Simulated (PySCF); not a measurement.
Gas-phase reaction: 2 SiCl2 + 3 H ⇌ H3SiSiCl3 + Cl

Energies from PySCF, thermal terms from the rigid-rotor harmonic-oscillator model, ideal gas at 1 bar. † marks an energy on the PBE0/def2-TZVP geometry and frequencies. MP2 and CCSD(T) freeze the core. Open shells (unrestricted): H (multiplicity 2), Cl (multiplicity 2, electronic degeneracy 6); the rest are closed-shell singlets. Spin-orbit splitting is ignored; it lowers the true energy and changes the entropy of Cl. B3LYP is the form with VWN-RPA correlation. H3SiSiCl3: computed as isolated molecules; such fragments, hydroxides, amides, oligomers or adducts are transient or little studied in the gas. MP2 isn't extrapolated to the basis-set limit; its ΔH°(298 K) is -623.6 kJ in def2-SVP and -624.3 kJ in def2-TZVPP. CCSD(T) isn't extrapolated to the basis-set limit. The harmonic model lacks anharmonicity and excited electronic states, which grow with temperature; levels with a mode under 35 cm⁻¹ are left out. Internal rotation in H3SiSiCl3 is treated as a harmonic vibration of one conformer, which makes the entropy rough.

ΔH° and ΔS° at 298 K: B3LYP/def2-TZVP† -628 kJ, -363 J/K; BLYP/def2-TZVP† -584 kJ, -363 J/K; CCSD(T)/def2-SVP† -642 kJ, -363 J/K; M06-2X/def2-TZVP† -620 kJ, -363 J/K; MP2/def2-SVP† -624 kJ, -363 J/K; MP2/def2-TZVPP† -624 kJ, -363 J/K.

With the heat capacities included, give log10 K (1 bar) at 1000, 1400, 1600, 1800, 2000 K from B3LYP/def2-TZVP†, BLYP/def2-TZVP†, CCSD(T)/def2-SVP†, M06-2X/def2-TZVP†, MP2/def2-SVP†, MP2/def2-TZVPP†.


| T (K) | B3LYP/def2-TZVP† | BLYP/def2-TZVP† | CCSD(T)/def2-SVP† | M06-2X/def2-TZVP† | MP2/def2-SVP† | MP2/def2-TZVPP† |
|---|---|---|---|---|---|---|
| 1000 | 13.5 | 11.2 | 14.2 | 13.0 | 13.2 | 13.3 |
| 1400 | 4.1 | 2.4 | 4.6 | 3.7 | 3.9 | 3.9 |
| 1600 | 1.1 | -0.3 | 1.6 | 0.9 | 1.0 | 1.0 |
| 1800 | -1.1 | -2.4 | -0.7 | -1.4 | -1.3 | -1.2 |
| 2000 | -2.9 | -4.1 | -2.6 | -3.1 | -3.0 | -3.0 |
